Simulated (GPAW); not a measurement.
## 1 ML Co on Mo(001), 3 substrate layers: which magnetic order is lowest

Aim: find out whether 1 ML Co on Mo(001), 3 substrate layers carries moments, and which collinear order costs least.

Main program and level: GPAW 26.7.0; PBE; plane waves with GPAW's PAW setups, scalar-relativistic.

Report form: the programs' logs are mostly left out.

## 1. The starting structure

The cell holds 4 atoms: 3 Mo and 1 Co. Cell: a = 3.147 Å, b = 3.147 Å, c = 18.516 Å, α = 90.0°, β = 90.0°, γ = 90.0°. pseudomorphic film on the substrate's lattice, hard-sphere layer spacings, unrelaxed, 14 A of vacuum. Vacuum lies along c.

Structure file:

```cif
data_structure
_symmetry_space_group_name_H-M 'P 1'
_symmetry_Int_Tables_number 1
_cell_length_a 3.1468
_cell_length_b 3.1468
_cell_length_c 18.5160
_cell_angle_alpha 90.000
_cell_angle_beta 90.000
_cell_angle_gamma 90.000
_cell_volume 183.35
loop_
_atom_site_label
_atom_site_type_symbol
_atom_site_fract_x
_atom_site_fract_y
_atom_site_fract_z
_atom_site_occupancy
Mo1 Mo 0.00000 0.00000 0.37805 1
Mo2 Mo 0.50000 0.50000 0.46303 1
Mo3 Mo 0.00000 0.00000 0.54800 1
Co4 Co 0.50000 0.50000 0.62195 1
```

## 2. Order 1, typed as ferro +

The parallel start comes first: it fits the smallest cell, keeps the most symmetry and shows whether parallel moments form.

order1.py reads:

```python
import json
import numpy as np
from ase import Atoms
from ase.parallel import paropen, parprint
from gpaw import GPAW

atoms = Atoms(['Mo', 'Mo', 'Mo', 'Co'],
    cell=[[3.14683, 0.0, 0.0],
         [0.0, 3.14683, 0.0],
         [0.0, 0.0, 18.515954]],
    scaled_positions=[[0.0, 0.0, 0.378052],
         [0.5, 0.5, 0.463029],
         [0.0, 0.0, 0.548005],
         [0.5, 0.5, 0.621948]],
    pbc=True,
    magmoms=[0.0, 0.0, 0.0, 2.0])
atoms.calc = GPAW(mode={'name': 'pw', 'ecut': 500},
    xc='PBE',
    kpts={'size': (10, 10, 1), 'gamma': True},
    occupations={'name': 'fermi-dirac', 'width': 0.05},
    convergence={'density': 1e-05, 'energy': 1e-05},
    maxiter=250,
    symmetry={'tolerance': 1e-4},
    txt='order1.txt')
e = atoms.get_potential_energy(force_consistent=True)
res = {'free_energy': e, 'energy_sigma0': atoms.get_potential_energy(), 'fermi_energy': atoms.calc.get_fermi_level()}
res['moments'] = atoms.get_magnetic_moments().tolist()
res['total'] = atoms.get_magnetic_moment()
parprint('site moments (muB):', np.round(res['moments'], 3))
parprint(f"total moment: {res['total']:.3f} muB")
parprint(f'free energy: {e:.6f} eV')
atoms.calc.write('order1.gpw')
with paropen('results.json', 'w') as f:
    json.dump(res, f)
```

Launch:

```bash
$ OMP_NUM_THREADS=1 mpirun -n 4 gpaw python order1.py > order1.log
```

The job ended after 1.8 min (4 MPI ranks of Arm Neoverse V1, shared host; peak memory 1.1 GiB; 7.2 min of CPU time).

Spin moment in the augmentation sphere by atom:

```tsv
atom	spin moment in the augmentation sphere (μB)
Mo1	-0.15
Mo2	-0.03
Mo3	0.13
Co4	1.44
```

Numbers from this step:

```
magnetization : 1.434 μB
final state   : ferromagnetic
```

After 31 cycles the largest moment stands at 1.44 μB.

## 3. Start 2: antiferro q=(1/2,1/2,0) +-

Another pattern of signs weighs the neighbour shells otherwise.

The cell is doubled to 8 atoms to hold this order. Its mesh is chosen so that both cells sample the same points.

order2.py reads:

```python
import json
import numpy as np
from ase import Atoms
from ase.parallel import paropen, parprint
from gpaw import GPAW

atoms = Atoms(['Mo', 'Mo', 'Mo', 'Mo', 'Mo', 'Mo', 'Co', 'Co'],
    cell=[[6.29366, 0.0, 0.0],
         [3.14683, 3.14683, 0.0],
         [0.0, 0.0, 18.515954]],
    scaled_positions=[[0.0, 0.0, 0.378052],
         [0.5, 0.0, 0.378052],
         [0.0, 0.5, 0.463029],
         [0.5, 0.5, 0.463029],
         [0.0, 0.0, 0.548005],
         [0.5, 0.0, 0.548005],
         [0.0, 0.5, 0.621948],
         [0.5, 0.5, 0.621948]],
    pbc=True,
    magmoms=[0.0, 0.0, 0.0, 0.0, 0.0, 0.0, 2.0, -2.0])
atoms.calc = GPAW(mode={'name': 'pw', 'ecut': 500},
    xc='PBE',
    kpts={'size': (5, 10, 1), 'gamma': True},
    occupations={'name': 'fermi-dirac', 'width': 0.05},
    convergence={'density': 1e-05, 'energy': 1e-05},
    maxiter=250,
    symmetry={'tolerance': 1e-4},
    txt='order2.txt')
e = atoms.get_potential_energy(force_consistent=True)
res = {'free_energy': e, 'energy_sigma0': atoms.get_potential_energy(), 'fermi_energy': atoms.calc.get_fermi_level()}
res['moments'] = atoms.get_magnetic_moments().tolist()
res['total'] = atoms.get_magnetic_moment()
parprint('site moments (muB):', np.round(res['moments'], 3))
parprint(f"total moment: {res['total']:.3f} muB")
parprint(f'free energy: {e:.6f} eV')
atoms.calc.write('order2.gpw')
with paropen('results.json', 'w') as f:
    json.dump(res, f)
```

Launch:

```bash
$ OMP_NUM_THREADS=1 mpirun -n 4 gpaw python order2.py > order2.log
```

Wall time 11 min (4 MPI ranks); peak memory 2.2 GiB; 44 min of CPU time.

Spin moment in the augmentation sphere by atom:

```tsv
atom	spin moment in the augmentation sphere (μB)
Mo1	0.00
Mo2	0.00
Mo3	0.04
Mo4	-0.04
Mo5	0.00
Mo6	0.00
Co7	1.60
Co8	-1.60
```

Read from the output:

```
magnetization : 0 μB
final state   : antiferromagnetic
```

It lies 62.5 meV a seeded atom under the first start, and its largest moment is 1.60 μB against 1.44 μB.

## 4. Run 3 (antiferro q=(0,1/2,0) +-)

Reversing part of the moments tests the sign of the couplings between them.

The cell is doubled to 8 atoms to hold this order. Its mesh is chosen so that both cells sample the same points.

order3.py reads:

```python
import json
import numpy as np
from ase import Atoms
from ase.parallel import paropen, parprint
from gpaw import GPAW

atoms = Atoms(['Mo', 'Mo', 'Mo', 'Mo', 'Mo', 'Mo', 'Co', 'Co'],
    cell=[[3.14683, 0.0, 0.0],
         [0.0, 6.29366, 0.0],
         [0.0, 0.0, 18.515954]],
    scaled_positions=[[0.0, 0.0, 0.378052],
         [0.0, 0.5, 0.378052],
         [0.5, 0.25, 0.463029],
         [0.5, 0.75, 0.463029],
         [0.0, 0.0, 0.548005],
         [0.0, 0.5, 0.548005],
         [0.5, 0.25, 0.621948],
         [0.5, 0.75, 0.621948]],
    pbc=True,
    magmoms=[0.0, 0.0, 0.0, 0.0, 0.0, 0.0, 2.0, -2.0])
atoms.calc = GPAW(mode={'name': 'pw', 'ecut': 500},
    xc='PBE',
    kpts={'size': (10, 5, 1), 'gamma': True},
    occupations={'name': 'fermi-dirac', 'width': 0.05},
    convergence={'density': 1e-05, 'energy': 1e-05},
    maxiter=250,
    symmetry={'tolerance': 1e-4},
    txt='order3.txt')
e = atoms.get_potential_energy(force_consistent=True)
res = {'free_energy': e, 'energy_sigma0': atoms.get_potential_energy(), 'fermi_energy': atoms.calc.get_fermi_level()}
res['moments'] = atoms.get_magnetic_moments().tolist()
res['total'] = atoms.get_magnetic_moment()
parprint('site moments (muB):', np.round(res['moments'], 3))
parprint(f"total moment: {res['total']:.3f} muB")
parprint(f'free energy: {e:.6f} eV')
atoms.calc.write('order3.gpw')
with paropen('results.json', 'w') as f:
    json.dump(res, f)
```

Launch:

```bash
$ OMP_NUM_THREADS=1 mpirun -n 4 gpaw python order3.py > order3.log
```

Run time: 6.2 min. Hardware: 4 MPI ranks; peak memory 1.8 GiB.

Spin moment in the augmentation sphere by atom:

```tsv
atom	spin moment in the augmentation sphere (μB)
Mo1	0.00
Mo2	0.00
Mo3	0.01
Mo4	-0.01
Mo5	0.00
Mo6	0.00
Co7	1.40
Co8	-1.40
```

Read from the output:

* magnetization: 0 μB
* final state: antiferromagnetic

It lies 4.03 meV a seeded atom over the first start, and its largest moment is 1.40 μB against 1.44 μB.

## 5. Order 4, typed as no spin polarisation

This run holds no moments, which gives a state to set the others against.

nospin.py reads:

```python
import json
import numpy as np
from ase import Atoms
from ase.parallel import paropen, parprint
from gpaw import GPAW

atoms = Atoms(['Mo', 'Mo', 'Mo', 'Co'],
    cell=[[3.14683, 0.0, 0.0],
         [0.0, 3.14683, 0.0],
         [0.0, 0.0, 18.515954]],
    scaled_positions=[[0.0, 0.0, 0.378052],
         [0.5, 0.5, 0.463029],
         [0.0, 0.0, 0.548005],
         [0.5, 0.5, 0.621948]],
    pbc=True)
atoms.calc = GPAW(mode={'name': 'pw', 'ecut': 500},
    xc='PBE',
    kpts={'size': (10, 10, 1), 'gamma': True},
    occupations={'name': 'fermi-dirac', 'width': 0.05},
    convergence={'density': 1e-05, 'energy': 1e-05},
    maxiter=250,
    symmetry={'tolerance': 1e-4},
    txt='nospin.txt')
e = atoms.get_potential_energy(force_consistent=True)
res = {'free_energy': e, 'energy_sigma0': atoms.get_potential_energy(), 'fermi_energy': atoms.calc.get_fermi_level()}
parprint(f'free energy: {e:.6f} eV')
atoms.calc.write('nospin.gpw')
with paropen('results.json', 'w') as f:
    json.dump(res, f)
```

Launch:

```bash
$ OMP_NUM_THREADS=1 mpirun -n 4 gpaw python nospin.py > nospin.log
```

Run time: 40 s. Hardware: 4 MPI ranks; peak memory 0.89 GiB.

This step gave:

```
final state : non-magnetic (no spin polarisation)
```

It lies 110 meV a seeded atom over the first start.

## 6. Energies of the orders

These are free energies at a smearing of 0.05 eV, so its entropy term is in the differences. They are divided by the number of seeded atoms, so that cells of unlike size compare. Wavevectors q in the names are fractions of the reciprocal vectors of the first run's cell.

Orders:

```tsv
start	final state	typed order kept	energy over the lowest (meV a seeded atom)	largest site moment (μB)	net moment (μB a primitive cell)	mesh matched	CPU time (s)
ferro +	ferromagnetic	yes	62.46	1.444	1.434	yes	434.4
antiferro q=(1/2,1/2,0) +-	antiferromagnetic	yes	0	1.602	0	yes	2624
antiferro q=(0,1/2,0) +-	antiferromagnetic	yes	66.5	1.403	0	yes	1483
no spin polarisation	non-magnetic	-	172.5	0	0	yes	159.1
```

## 7. What came out

```json
{
 "lowest state found": "antiferromagnetic (typed antiferro q=(1/2,1/2,0) +-)",
 "largest site moment": "1.60 μB",
 "next state": "ferromagnetic, 62.5 meV a seeded atom higher",
 "energy gained by spin polarisation": "172 meV a seeded atom"
}
```

The lowest state found is antiferromagnetic, reached from the start antiferro q=(1/2,1/2,0) +-, with moments up to 1.60 μB. The next state costs 62 meV a seeded atom. This is the lowest of 4 finished starts, no proof of the ground state.

[Logs and program files are shortened in this print: banners, set-up blocks, solver, clock and traceback lines can be left out without a mark of their own.]

[Logs are printed without paths, hosts, clocks, repeated set-up lines and the standing remarks that a program may print on its own settings, such as how far it seeks lower states.]

[Hosts, paths, dates, database ids (printed as entryN), source tags and the programs' standing remarks are cut or masked in the printed files.]

[Where a cell is said to come from a database of computed structures, the database is the Materials Project.]
